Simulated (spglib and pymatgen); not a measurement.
Space group P6₃/mmc (No. 194); a = b = 5.488 Å, c = 4.351 Å, α = β = 90.00°, γ = 120.00°

```json
[
 {"atom": "Tc", "site": "6h", "symmetry": "mm2", "x": "0.1657", "y": "0.3313", "z": "0.2500"},
 {"atom": "Os", "site": "2d", "symmetry": "-6m2", "x": "0.6667", "y": "0.3333", "z": "0.2500"}
]
```

Question: Decompose the zone-centre vibrations into irreducible representations and say which are IR or Raman active.

Answer: Point group 6/mmm, 8 atoms in the primitive cell, 24 modes. Γ = A1g + A2g + 2B1g + E1g + 3E2g + 2A2u + B1u + B2u + 3E1u + E2u. Acoustic: A2u + E1u. IR active: A2u + 2E1u. Raman active: A1g + E1g + 3E2g. Silent: A2g + 2B1g + B1u + B2u + E2u. (Labels as in phonopy's character tables, standard setting.)

Coordinates from mp-862779 of the Materials Project (computed, not measured). By spglib and pymatgen, symprec 0.01 Å.
